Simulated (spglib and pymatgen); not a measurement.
Total pair distribution g(r) of the ideal crystal, all pairs weighted alike, broadened by a Gaussian of σ = 0.08 Å:

```
r (Å) | g(r)
      3.3 |  0.00
      3.4 | # 0.20
      3.5 | ######### 3.05
      3.6 | ############################## 10.71
      3.7 | ######################### 8.85
      3.8 | ##### 1.73
      3.9 |  0.08
      4.0 |  0.00
      4.1 |  0.00
      4.2 |  0.00
      4.3 |  0.00
      4.4 |  0.00
      4.5 |  0.00
      4.6 |  0.00
      4.7 |  0.00
      4.8 |  0.00
      4.9 |  0.03
      5.0 | ## 0.58
      5.1 | ####### 2.58
      5.2 | ####### 2.44
      5.3 | # 0.49
      5.4 |  0.02
      5.5 |  0.00
      5.6 |  0.00
      5.7 |  0.07
      5.8 | # 0.51
      5.9 | ## 0.74
      6.0 | # 0.23
```

Question: Which structure gives this pair distribution?
A) YZn2, Fd-3m, origin choice 1 (No. 227), a = b = c = 7.6738 Å, α = β = γ = 90.00°
B) Y5Si4, P2₁/c (No. 14), a = 14.6697 Å, b = 7.6773 Å, c = 7.5300 Å, α = γ = 90.00°, β = 94.27°
C) PrY, R3m, hexagonal axes (No. 160), a = b = 3.6907 Å, c = 53.5964 Å, α = β = 90.00°, γ = 120.00°
D) SmY3, P6₃/mmc (No. 194), a = b = 7.3236 Å, c = 5.8763 Å, α = β = 90.00°, γ = 120.00°

Answer: D, SmY3, P6₃/mmc (No. 194), a = b = 7.3236 Å, c = 5.8763 Å, α = β = 90.00°, γ = 120.00°

Other candidates: Y5Si4, DFT-relaxed, Materials Project mp-1198133; PrY, DFT-relaxed, Materials Project mp-1219744; YZn2, DFT-relaxed, Materials Project mp-1072382.

Coordinates from mp-979292 of the Materials Project (computed, not measured). Analysis: spglib and pymatgen, 0.01 Å.
